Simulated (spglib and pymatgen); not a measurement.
Nb₄Ag₂O₁₁ structure problem

Space group R3c, hexagonal axes (No. 161); a = b = 6.262 Å, c = 38.220 Å, α = β = 90.00°, γ = 120.00°

```tsv
atom	site	symmetry	x	y	z
Nb	6a	3.	0.0000	0.0000	0.4961
Nb	18b	1	0.0041	0.3705	0.2486
Ag	6a	3.	0.0000	0.0000	0.1714
Ag	6a	3.	0.0000	0.0000	0.3261
O	18b	1	0.2498	0.2692	0.0332
O	6a	3.	0.0000	0.0000	0.4071
O	6a	3.	0.0000	0.0000	0.0969
O	18b	1	0.4126	0.0764	0.0849
O	18b	1	0.4106	0.0596	0.3045
```

Primitive lattice vectors (Å):
```
 3.1308   1.8076  12.7401
-3.1308   1.8076  12.7401
 0.0000  -3.6152  12.7401
```

Give the reciprocal lattice vectors (with 2π) and the volume of the Brillouin zone.

rows in 1/Å:
```
 1.0034   0.5793   0.1644
-1.0034   0.5793   0.1644
 0.0000  -1.1587   0.1644
```

Zone volume 0.5734 Å⁻³.

Reduce the Γ-centred 8×8×8 Monkhorst–Pack mesh by symmetry and time reversal: how many points are left?

65 of 512.

The structure is the DFT-relaxed one (GGA, GGA+U or r2SCAN) of Materials Project entry mp-984755. Analysis: spglib and pymatgen, 0.01 Å.
